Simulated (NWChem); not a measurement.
CBCl2F3; SMILES FC(F)(F)B(Cl)Cl

```xyz
7

B      0.0079    -0.5264     0.0104
C      0.0249     1.0870     0.0100
F     -0.4490     1.5398    -1.1772
F      1.2525     1.6132     0.1835
F     -0.7704     1.5823     0.9855
Cl     1.5020    -1.4170    -0.0065
Cl    -1.5363    -1.3308    -0.0043
```
Atoms are numbered in this order, from 1.

All runs: NWChem. Pople sets run with spherical d functions. STO-3G and 3-21G are far too small for this property and stand as cheap habits. All runs use the structure optimised with B3LYP/6-31G* (spherical d). GIAO values for the isolated, static molecule; σ is the absolute isotropic shielding, δ = σ(reference) − σ with the isolated reference molecule computed at the same levels (11B: boron trifluoride, 13C: tetramethylsilane, 19F: trichlorofluoromethane).

| level | δ B1 (ppm) | δ C2 (ppm) | δ F3 (rotor mean) (ppm) | σ Cl6 (ppm) | σ Cl7 (ppm) |
|---|---|---|---|---|---|
| KT2/pcSseg-1 | 38.3 | 129.6 | -106.3 | 641.1 | 647.8 |
| LDA (Slater exchange, VWN5)/pcSseg-1 | … | … | … | … | … |
| PBE0/pcSseg-1 | 42.9 | 129.6 | -85.7 | 650.3 | 658.2 |
| Hartree-Fock/6-31G* | 51.4 | 108.0 | -55.7 | 796.7 | 805.9 |
| Hartree-Fock/STO-3G | 51.4 | 93.6 | -63.3 | 999.2 | 998.9 |

### Question
Some entries are withheld; supply them.

### Answer

- LDA (Slater exchange, VWN5)/pcSseg-1, δ B1 (ppm): 44.3
- LDA (Slater exchange, VWN5)/pcSseg-1, δ C2 (ppm): 139.4
- LDA (Slater exchange, VWN5)/pcSseg-1, δ F3 (rotor mean) (ppm): -98.7
- LDA (Slater exchange, VWN5)/pcSseg-1, σ Cl6 (ppm): 577.9
- LDA (Slater exchange, VWN5)/pcSseg-1, σ Cl7 (ppm): 586.3
